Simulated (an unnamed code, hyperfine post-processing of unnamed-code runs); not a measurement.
# A contact shift by hand: 31P in LiCrP3O9

A spin-polarised calculation (DFT, PBEsol+U, plane-wave PAW, default files (PAW set soft_2), collinear spin, scalar-relativistic; the unnamed code) with all Cr moments parallel (S = 2 each) puts a spin density ρ↑ − ρ↓ of 0.06719 e/Å³, counted along the moments, at one P nucleus (2 Cr through links of 115° (1) and 148° (1)). Take g = 2, spin-only moments and Θ = 0 K (a pure Curie law); γ/2π of 31P is 17.2515 MHz/T.

**Task.** Find the contact field, the hyperfine constant and the contact shift at 320 K and 290 K, supposing that the crystal is a paramagnet with these local moments at both.

1. A spin density ρ_s carries a moment density μB ρ_s, and the contact field is B_c = (2μ₀/3) μB ρ_s. For 1 e/Å³ that is 7.769 T, so B_c = 0.522 T.

2. With H = A S·I summed over the ions, A = γB_c/(2πS) = 17.2515 × 0.522 / 2 = 4.50 MHz.

3. In a field B0 the paramagnet reaches only a fraction of saturation, M/M_sat = g μB (S + 1) B0 / [3 k_B (T − Θ)]. At 320 K this is 4.1982e-03 per tesla, or 1.97 % at 4.7 T.

4. The shift is that fraction of B_c over B0, so B0 drops out: δ = 0.522 × 4.1982e-03 × 10⁶ = 2190 ppm at 320 K.

5. At 290 K it scales by (320 − Θ)/(290 − Θ) = 1.103, to 2420 ppm.

6. The sign says that the spin at the nucleus is parallel to the Cr moments, as where half-filled orbitals delocalise onto the site. Over this level and the 2 others of the session's ladder with the same moment and an open gap (any hybrids aside), the field runs from 0.522 to 0.959 T. Orbital and pseudocontact parts are not included.

Wall times in the study that this comes from, which may hold more runs than are used here (unnamed code, LiCrP3O9, 28 atoms), all on 8 threads of Arm Neoverse V2, shared host:

| run | level | k-mesh | cutoff | runs | wall time |
| --- | --- | --- | --- | --- | --- |
| relaxation of atoms and fields at the nuclei | PBEsol+U, spin-polarised | 4×4×2 | 420 eV | 1 | 2.1 min |
| SCF and fields at the nuclei | PBEsol+U, spin-polarised | 4×4×3 | 420 eV | 2 | 37 to 41 s each |
| SCF and fields at the nuclei | r2SCAN, spin-polarised | 4×4×3 | 500 eV | 1 | 60 s |
| SCF and fields at the nuclei | PBEsol, spin-polarised | 4×4×3 | 420 eV | 1 | 25 s |
| SCF and fields at the nuclei (altered settings) | PBEsol+U, spin-polarised | 4×4×3 | 420 eV | 1 | 31 s |

[Hosts, paths, dates, database ids (printed as entryN), source tags and the programs' standing remarks are cut or masked in the printed files.]
